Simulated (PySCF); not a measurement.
Gas-phase reaction: 2 GaCl₂ + F₂ → 2 GaCl + 2 ClF

Computed with PySCF and rigid-rotor harmonic-oscillator thermochemistry at 1 bar. † marks an energy on the PBE0/def2-TZVP geometry and frequencies; other levels use their own. MP2 and CCSD(T) freeze the core. 6-31G* has spherical d functions here. Open shells (unrestricted): GaCl₂ (multiplicity 2); the rest are closed-shell singlets. B3LYP is the form with VWN-RPA correlation. Ga: all electrons, no relativistic terms. GaCl₂: computed as isolated molecules; such fragments, hydroxides, amides, oligomers or adducts are transient or little studied in the gas. MP2 isn't extrapolated to the basis-set limit. CCSD(T) isn't extrapolated to the basis-set limit.

| level | ΔH°(298 K), kJ |
|---|---|
| B3LYP/6-31G* | 56 |
| B3LYP/def2-TZVP† | … |
| CCSD(T)/def2-SVP† | 122 |
| HF/6-31G* | 131 |
| HF/def2-TZVP† | 127 |
| MP2/def2-SVP† | … |
| PBE/def2-SVP | … |
| PBE0/def2-SVP† | 129 |
| r2SCAN/def2-TZVP† | 117 |
| ωB97M-V/def2-TZVP† | 52 |
| ωB97X-V/def2-TZVP† | … |

Question: What belongs in the gaps?

Answer: 
- B3LYP/def2-TZVP†, ΔH°(298 K), kJ: 33
- MP2/def2-SVP†, ΔH°(298 K), kJ: 153
- PBE/def2-SVP, ΔH°(298 K), kJ: 105
- ωB97X-V/def2-TZVP†, ΔH°(298 K), kJ: 72
